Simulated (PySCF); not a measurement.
Gas-phase reaction: 3 ICl + B = BI3 + 3 Cl

Method: PySCF energies plus ideal-gas RRHO corrections (1 bar). † marks an energy on the PBE0/def2-TZVP geometry and frequencies. CCSD(T) freezes the core. Open shells (unrestricted): B (multiplicity 2, electronic degeneracy 6), Cl (multiplicity 2, electronic degeneracy 6); the rest are closed-shell singlets. Spin-orbit splitting is ignored; it lowers the true energy and changes the entropy of B, Cl. B3LYP is the form with VWN-RPA correlation. I: scalar-relativistic def2 core potential, no spin-orbit coupling. CCSD(T) isn't extrapolated to the basis-set limit; its ΔH°(298 K) is -377.5 kJ in def2-SVP and -290.5 kJ in def2-TZVPP. The harmonic model lacks anharmonicity and excited electronic states, which grow with temperature; levels with a mode under 35 cm⁻¹ are left out. Soft modes under 120 cm⁻¹ make the harmonic entropy rough for BI3.

ΔH° and ΔS° at 298 K: B3LYP/def2-TZVP† -241 kJ, -41 J/K; BLYP/def2-TZVP† -212 kJ, -41 J/K; CCSD(T)/def2-SVP† -378 kJ, -41 J/K.

With the heat capacities included, give log10 K (1 bar) at 500, 1200, 1800, 2000, 2500 K from B3LYP/def2-TZVP†, BLYP/def2-TZVP†, CCSD(T)/def2-SVP†.


```csv
T (K),B3LYP/def2-TZVP†,BLYP/def2-TZVP†,CCSD(T)/def2-SVP†
500,23.1,20.1,37.4
1200,8.7,7.4,14.6
1800,5.3,4.5,9.3
2000,4.7,4.0,8.3
2500,3.6,3.0,6.4
```
